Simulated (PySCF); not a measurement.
C₄H₅BO₂, SMILES C=CB1OC=CO1.

Geometry: ωB97X-D3(BJ)/def2-SVP. The structure was generated by enumeration, and PubChem lists no compound with its InChIKey, so it may never have been made. The values are those of a single conformer.

Method: HF/def2-TZVP (PySCF).

Isolated molecule, no solvent.

Computed frontier levels, gap, dipole moment and polarisability:
```json
{
  "highest_occupied_level": "-9.11 eV",
  "lowest_empty_level": "2.79 eV",
  "orbital_gap": "11.89 eV",
  "dipole_moment": "0.71 D",
  "quadrupole, principal values (traceless, Buckingham form, about the centre of nuclear charge)": "-7.12, -3.54, 10.66 D·Å",
  "mean_static_polarisability": "60.9 bohr³ (9.03 Å³)",
  "polarisability_principal_values": "39.4, 61.1, 82.2 bohr³"
}
```
